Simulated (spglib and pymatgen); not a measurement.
Space group Pm-3m (No. 221); a = b = c = 3.625 Å, α = β = γ = 90.00°

```csv
atom,site,symmetry,x,y,z
Ni,3c,4/mm.m,0.0000,0.5000,0.5000
Pt,1a,m-3m,0.0000,0.0000,0.0000
```

In a 2×2×2 supercell of the conventional cell, repeated periodically, the Pt atom at (0.0000, 0.0000, 0.0000) of the first cell is removed; no atom relaxes.

### Question
What space group results, and how do the sites split?

### Answer
Cubic, point group m-3m (order 48, from 48), Pearson symbol cP31. Sites in one of the equivalent settings:

Space group Pm-3m (No. 221); a = b = c = 7.249 Å, α = β = γ = 90.00°

| atom | site | symmetry | x | y | z |
|---|---|---|---|---|---|
| Ni | 12i | m.m2 | 0.0000 | 0.2500 | 0.2500 |
| Ni | 12j | m.m2 | 0.2500 | 0.2500 | 0.5000 |
| Pt | 3d | 4/mm.m | 0.0000 | 0.0000 | 0.5000 |
| Pt | 3c | 4/mm.m | 0.0000 | 0.5000 | 0.5000 |
| Pt | 1b | m-3m | 0.5000 | 0.5000 | 0.5000 |

The structure is the DFT-relaxed one (GGA, GGA+U or r2SCAN) of Materials Project entry mp-12798. Analysis: spglib and pymatgen, 0.01 Å.
